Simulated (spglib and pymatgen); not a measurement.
An unreduced description of a crystal follows.

```xyz
18
Lattice="-4.7113 4.7113 3.1692 4.7113 -4.7113 3.1692 0.0000 9.4225 0.0000" Properties=species:S:1:pos:R:3 pbc="T T T"
F     -0.3492     7.8694     4.8572
F     -1.5857     4.7538     1.4128
F      0.7906     1.5129     4.1632
F     -3.2968     3.4915     3.7578
F      2.8917     0.8231     2.1068
F      1.4804     3.6141     2.1068
F      0.9132     6.1582     2.5122
F      0.0100     1.2791     1.6881
F     -1.7536    10.3682     3.7578
F      1.2466     4.3946     4.5820
F      3.4590    -1.7211     2.5122
F      2.1861     6.9299     4.7196
F     -1.1297     7.6355     0.9941
K     -2.5252     6.9299     3.1350
Sb     1.9520    -0.5915     3.1481
Sb    -0.6240     2.4526     3.1220
Sb    -4.4264    11.4071     3.1220
Sb     2.4201     5.0287     3.1481
```

Task: Find the space group, the conventional cell and the occupied Wyckoff positions.

Result: Tetragonal, point group -4, Pearson symbol tI36; the primitive cell holds 18 atoms. Sites, in one of the equivalent choices of origin:

Space group I-4 (No. 82); a = b = 9.4225 Å, c = 6.3383 Å, α = β = γ = 90.00°

```
atom  site  symmetry       x       y       z
----  ----  --------  ------  ------  ------
K       2b      -4..  0.0000  0.0000  0.5000
Sb      8g         1  0.2982  0.0248  0.0021
F       8g         1  0.4003  0.2691  0.2717
F       8g         1  0.0749  0.1481  0.1622
F       2d      -4..  0.5000  0.0000  0.2500
F       8g         1  0.1351  0.4181  0.0983
```

Structure: Materials Project mp-27211, relaxed with DFT. (spglib and pymatgen; tolerance 0.01 Å.)
